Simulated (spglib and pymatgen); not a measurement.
**Rb₂NaSmCl₆: one structure**

An unreduced description of a crystal follows.

```
Rb2NaSmCl6
1.0
   -2.15383    -0.37691     7.39978
   -9.81441    -9.94417    12.72860
   -0.67844    -6.85513     3.47630
Cl Na Rb Sm
6 1 2 1
Direct
  0.78003   0.98387   0.41075
  0.28657   0.98387   0.41075
  0.78003   0.49041   0.39767
  0.27349   0.49041   0.90421
  0.28657   0.98387   0.90421
  0.27349   0.49041   0.39767
  0.78003   0.23714   0.90421
  0.78003   0.48714   0.90421
  0.78003   0.98714   0.90421
  0.78003   0.73714   0.90421
```

### Question
Determine the space group and list the independent atoms.

### Answer
Cubic, point group m-3m, Pearson symbol cF40; the primitive cell holds 10 atoms. Sites, in one of the equivalent choices of origin:

Space group Fm-3m (No. 225); a = b = c = 10.912 Å, α = β = γ = 90.00°

```csv
atom,site,symmetry,x,y,z
Rb,8c,-43m,0.2500,0.2500,0.2500
Na,4b,m-3m,0.5000,0.5000,0.5000
Sm,4a,m-3m,0.0000,0.0000,0.0000
Cl,24e,4m.m,0.0000,0.0000,0.2467
```

Structure: Materials Project mp-1114014, relaxed with DFT. Analysis: spglib and pymatgen, 0.01 Å.
